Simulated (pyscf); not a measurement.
Thermochemistry of product channels of :HC–F [singlet] + difluorocarbene (F–C:–F) [singlet] on the singlet surface, in kJ/mol, from CCSD(T)/def2-TZVPP + ΔMP2(QZVPP) energies (ideal gas, 1 atm, RRHO with modes under 100 cm⁻¹ raised to 100, one conformer, R ln 2 for rigid chiral ones). Single points on ωB97X-D3(BJ)/def2-SVP structures (PySCF, gas phase). MP2 and CC: frozen core, UHF for open shells. ΔMP2 is the change of the MP2 total energy from the triple- to the quadruple-zeta basis.

```
products                              ΔE  ΔH(298 K)  ΔG(600 K)  ΔG(900 K)
--------------------------------  ------  ---------  ---------  ---------
F–C:–CH(F)–F [singlet]               [?]     -230.5     -132.4      -84.5
F–C≡C–F + hydrogen fluoride (HF)  -225.4     -215.5     -192.6        [?]
```

Question: Fill in the missing entries.

Answer: 
- F–C:–CH(F)–F [singlet], ΔE: -246.4
- F–C≡C–F + hydrogen fluoride (HF), ΔG(900 K): -184.0

These are energies of the channels, which say nothing of barriers. F–C:–CH(F)–F [singlet] lies 216.5 kJ/mol over its isomer F–CH=C(F)–F, and others may lie lower still (electronic energy, ωB97M-D3(BJ)). 2 of the closed-shell references are unstable towards spin polarisation; treat their single-reference values with care. The CCSD(T) − MP2 part came from the unnamed code, without density fitting, on the same reference.
